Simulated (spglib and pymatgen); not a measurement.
Simulated powder pattern, Cu Kα, λ = 1.54184 Å (kinematic, ideal powder, no thermal factors, no anomalous dispersion; the 14 strongest lines at most, above 1 %, up to 2θ = 90°):

| 2θ (°) | I/Imax (%) |
|---|---|
| 28.52 | 24 |
| 28.58 | 24 |
| 28.60 | 100 |
| 40.81 | 27 |
| 40.96 | 14 |
| 50.56 | 23 |
| 50.63 | 20 |
| 50.67 | 11 |
| 50.71 | 11 |
| 59.20 | 16 |
| 66.94 | 8.5 |
| 67.16 | 9.0 |
| 81.38 | 6.0 |
| 81.63 | 5.7 |

**Question.** Which structure gives this pattern?
A. BaCe2O4, Pnma (No. 62), a = 10.6564 Å, b = 3.6438 Å, c = 12.5630 Å, α = β = γ = 90.00°
B. BaCeO3, Pnma (No. 62), a = 6.2476 Å, b = 8.8126 Å, c = 6.2597 Å, α = β = γ = 90.00°
C. Ba3WO6, P1 (No. 1), a = 6.1635 Å, b = 6.6226 Å, c = 8.9510 Å, α = 87.45°, β = 89.93°, γ = 89.87°
D. Ba2In2O5, Ima2 (No. 46), a = 16.8067 Å, b = 6.1502 Å, c = 6.0000 Å, α = β = γ = 90.00°

**Answer.** B, BaCeO3, Pnma (No. 62), a = 6.2476 Å, b = 8.8126 Å, c = 6.2597 Å, α = β = γ = 90.00°

Other candidates: Ba2In2O5, DFT-relaxed, Materials Project mp-20546; BaCe2O4, DFT-relaxed, Materials Project mp-778873; Ba3WO6, DFT-relaxed, Materials Project mp-1228775.

Coordinates from mp-3187 of the Materials Project (computed, not measured). By spglib and pymatgen, symprec 0.01 Å.
